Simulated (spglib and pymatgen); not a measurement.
## SbO$_{2}$F: a form to analyse

```
CELL_PARAMETERS angstrom
      4.29636    -2.57251     0.00000
      4.29636     2.57251     0.00000
     -3.09038     0.00000     4.50237
ATOMIC_POSITIONS crystal
  Sb 0.81022 0.24878 0.84925
  Sb 0.24878 0.81022 0.34925
  O  0.40552 0.17312 0.58629
  O  0.17312 0.40552 0.08629
  O  0.04043 0.88165 0.59969
  O  0.88165 0.04043 0.09969
  F  0.65500 0.54286 0.60112
  F  0.54286 0.65500 0.10112
```

Question: Compute the reciprocal basis b1, b2, b3 (a_i·b_j = 2π δ_ij).

Answer: rows in 1/Å:
```
 0.7312  -1.2212   0.5019
 0.7312   1.2212   0.5019
 0.0000   0.0000   1.3955
```

Zone volume 2.492 Å⁻³.

Question: How many irreducible k-points remain of a Γ-centred 11×11×10 mesh, with time reversal?

Answer: 336 of 1210.

Structure: Materials Project mp-752561, relaxed with DFT. Analysis: spglib and pymatgen, 0.01 Å.
